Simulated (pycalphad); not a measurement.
Effect of Sn content in Al-Zn-Sn

Source of the numbers: pycalphad with the COST 507 light-alloy database (1999); pressure 1 atm. The database dates from 1999; later assessments differ in places, in temperatures and in the compounds included. Phase fractions are per mole of atoms.

```csv
alloy,liquidus (K),first solid,solidus (K),phases at 400 K
Al-0.48Zn-1.21Sn (at.%),924,fcc,499,"fcc 0.99, bct (Sn) 0.01"
Al-0.48Zn-2.42Sn (at.%),917,fcc,499,"fcc 0.98, bct (Sn) 0.02"
Al-0.48Zn-4.84Sn (at.%),905,fcc,499,"fcc 0.95, bct (Sn) 0.05"
Al-0.48Zn-7.26Sn (at.%),896,fcc,499,"fcc 0.93, bct (Sn) 0.07"
Al-0.48Zn-9.68Sn (at.%),888,fcc,499,"fcc 0.90, bct (Sn) 0.10"
Al-0.48Zn-19.36Sn (at.%),869,fcc,498,"fcc 0.81, bct (Sn) 0.19"
```
